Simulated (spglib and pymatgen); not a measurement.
# LaSb₂Pd in P4/nmm

Space group P4/nmm, origin choice 1 (No. 129); a = 4.534 Å, b = 4.534 Å, c = 10.139 Å, α = 90.00°, β = 90.00°, γ = 90.00°

```
atom  site  symmetry       x       y       z
----  ----  --------  ------  ------  ------
La      2c       4mm  0.5000  0.0000  0.2504
Sb      2a      -4m2  0.0000  0.0000  0.0000
Sb      2c       4mm  0.0000  0.5000  0.3577
Pd      2b      -4m2  0.5000  0.5000  0.5000
```

Problem. How many optical modes are there at Γ, of which symmetry, and which show in IR and Raman spectra?

Solution. Point group 4/mmm, 8 atoms in the primitive cell, 24 modes. Γ = 2A1g + 2B1g + 4Eg + 4A2u + 4Eu. Acoustic: A2u + Eu. IR active: 3A2u + 3Eu. Raman active: 2A1g + 2B1g + 4Eg. Silent: none. (Labels as in phonopy's character tables, standard setting.)

Structure: Materials Project mp-1078519, relaxed with DFT. Analysis: spglib and pymatgen, 0.01 Å.
